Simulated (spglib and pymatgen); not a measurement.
**CsGd(MoO$_{4}$)$_{2}$: a form to analyse**

```cif
data_Cs2Gd2Mo4O16
_chemical_formula_sum 'Cs2 Gd2 Mo4 O16'
_space_group_name_H-M_alt 'P2/c'
_space_group_IT_number 13
_space_group_name_Hall '-P 2yc'
_cell_length_a 9.76237
_cell_length_b 5.15595
_cell_length_c 8.24604
_cell_angle_alpha 90.000
_cell_angle_beta 92.397
_cell_angle_gamma 90.000
loop_
_atom_site_label
_atom_site_type_symbol
_atom_site_symmetry_multiplicity
_atom_site_Wyckoff_symbol
_atom_site_fract_x
_atom_site_fract_y
_atom_site_fract_z
_atom_site_occupancy
Cs1 Cs 2 f 0.50000 0.01499 0.25000 1
Gd1 Gd 2 e 0.00000 0.00301 0.75000 1
Mo1 Mo 4 g 0.19274 0.47736 0.01270 1
O1 O 4 g 0.06552 0.74825 0.00831 1
O2 O 4 g 0.18966 0.24835 0.84627 1
O3 O 4 g 0.35739 0.61414 0.02510 1
O4 O 4 g 0.17878 0.27751 0.19194 1
```

Task: With the formal charges Cs +1, Gd +3, Mo +6, O -2, give the electrostatic site potentials and the Ewald energy per formula unit.

Result: Ewald energy -607.02 eV per CsGd(MoO4)2 (-58569 kJ/mol). Potentials: Cs (2f) -14.08 V, Gd (2e) -27.99 V, Mo (4g) -57.08 V, O (4g at 0.066, 0.748, 0.008) 29.97 V, O (4g at 0.190, 0.248, 0.846) 27.27 V, O (4g at 0.357, 0.614, 0.025) 22.45 V, O (4g at 0.179, 0.278, 0.192) 28.08 V (zero of potential: the cell average). This is the point-charge term alone, without repulsion, polarisation or covalency.

Structure: Materials Project mp-1191993, relaxed with DFT. Analysis: spglib and pymatgen, 0.01 Å.
